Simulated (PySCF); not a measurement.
Gas-phase reaction: 4 BF2OH ⇌ B2O3 + H2O + 2 BH + 4 F2

Computed with PySCF and rigid-rotor harmonic-oscillator thermochemistry at 1 bar. † marks an energy on the PBE0/def2-TZVP geometry and frequencies. MP2 and CCSD(T) freeze the core. All species are closed-shell singlets. BF2OH: computed as isolated molecules; such fragments, hydroxides, amides, oligomers or adducts are transient or little studied in the gas. MP2 isn't extrapolated to the basis-set limit. CCSD(T) isn't extrapolated to the basis-set limit.

```
level                ΔH°(298 K), kJ
-------------------  --------------
CCSD(T)/def2-TZVPP†               ?
MP2/def2-SVP†                  4366
MP2/def2-TZVPP†                   ?
r2SCAN/def2-TZVP†              4258
ωB97M-V/def2-TZVP†             4204
```

### Question
Some entries are withheld; supply them.

### Answer

- CCSD(T)/def2-TZVPP†, ΔH°(298 K), kJ: 4164
- MP2/def2-TZVPP†, ΔH°(298 K), kJ: 4342
